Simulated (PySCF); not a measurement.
Gas-phase reaction: Cu2 + 2 H = 2 CuH

Energies from PySCF (xtb for GFN2), thermal terms from the rigid-rotor harmonic-oscillator model, ideal gas at 1 bar. † marks an energy on the PBE0/def2-TZVP geometry and frequencies; other levels use their own. CCSD(T) freezes the core. Open shells (unrestricted): H (multiplicity 2); the rest are closed-shell singlets. GFN2 has no spin-polarisation term. B3LYP is the form with VWN-RPA correlation. Cu: all electrons, no relativistic terms. CCSD(T) isn't extrapolated to the basis-set limit. Warning, large T1 diagnostic: Cu2, CuH (CCSD(T)/def2-TZVPP†).

| level | ΔH°(298 K), kJ |
|---|---|
| B3LYP/def2-TZVP† | -326 |
| CCSD(T)/def2-TZVPP† | [?] |
| GFN2-xTB | -576 |
| M06-2X/def2-TZVP† | [?] |
| PBE/def2-SVP | [?] |
| PBE/def2-TZVP† | -312 |
| PBE0/def2-SVP† | [?] |
| ωB97M-V/def2-TZVP† | -333 |
| ωB97X-V/def2-TZVP† | -331 |

Complete the blanks.


- CCSD(T)/def2-TZVPP†, ΔH°(298 K), kJ: -327
- M06-2X/def2-TZVP†, ΔH°(298 K), kJ: -279
- PBE/def2-SVP, ΔH°(298 K), kJ: -306
- PBE0/def2-SVP†, ΔH°(298 K), kJ: -298
